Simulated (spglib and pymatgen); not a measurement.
## V(CrS2)2 structure problem

Space group Cm (No. 8); a = 12.4613 Å, b = 3.4621 Å, c = 5.9818 Å, α = γ = 90.00°, β = 117.15°

```tsv
atom	site	symmetry	x	y	z
V	2a	m	0.2386	0.5000	0.7084
Cr	2a	m	0.2639	0.0000	0.2977
Cr	2a	m	0.4931	0.5000	0.9995
S	2a	m	0.1326	0.5000	0.9818
S	2a	m	0.3678	0.0000	0.0282
S	2a	m	0.3866	0.5000	0.5475
S	2a	m	0.1174	0.0000	0.4370
```

### Question
Which lines does a powder of this crystal give with neutron radiation (λ = 1.5401 Å)?

### Answer
Simulated powder pattern, neutron, λ = 1.5401 Å (kinematic, ideal powder, no thermal factors, coherent scattering alone; the 30 strongest lines at most, above 1 %, up to 2θ = 90°):

| 2θ (°) | d (Å) | I/Imax (%) | hkl |
|---|---|---|---|
| 16.64 | 5.323 | 38 | (001) |
| 17.01 | 5.206 | 41 | (-2 0 1) |
| 26.95 | 3.305 | 32 | (110) |
| 33.64 | 2.661 | 44 | (002) |
| 33.78 | 2.651 | 61 | (111) |
| 34.17 | 2.621 | 70 | (-3 1 1) |
| 34.42 | 2.603 | 33 | (-4 0 2) |
| 35.49 | 2.527 | 35 | (310) |
| 43.89 | 2.060 | 29 | (202) |
| 44.16 | 2.048 | 63 | (311) |
| 44.79 | 2.021 | 71 | (-5 1 1) |
| 45.14 | 2.006 | 29 | (-6 0 2) |
| 46.58 | 1.947 | 24 | (112) |
| 52.83 | 1.731 | 55 | (020) |
| 52.95 | 1.727 | 100 | (-3 1 3) |
| 58.24 | 1.582 | 34 | (511) |
| 59.01 | 1.564 | 23 | (-7 1 1) |
| 59.94 | 1.541 | 16 | (601) |
| 64.10 | 1.451 | 37 | (022)+(-7 1 3) |
| 64.59 | 1.441 | 23 | (-4 2 2) |
| 67.50 | 1.386 | 30 | (800) |
| 71.04 | 1.325 | 27 | (222) |
| 71.97 | 1.311 | 29 | (-6 2 2) |
| 72.56 | 1.301 | 18 | (-8 0 4) |
| 83.52 | 1.156 | 18 | (-8 2 2) |
| 83.97 | 1.151 | 21 | (621) |
| 87.55 | 1.113 | 27 | (-3 1 5) |
| 87.95 | 1.109 | 17 | (-3 3 1) |
| 88.43 | 1.104 | 18 | (-6 2 4) |
| 89.54 | 1.093 | 33 | (513) |

Structure: Materials Project mp-1216843, relaxed with DFT. By spglib and pymatgen, symprec 0.01 Å.
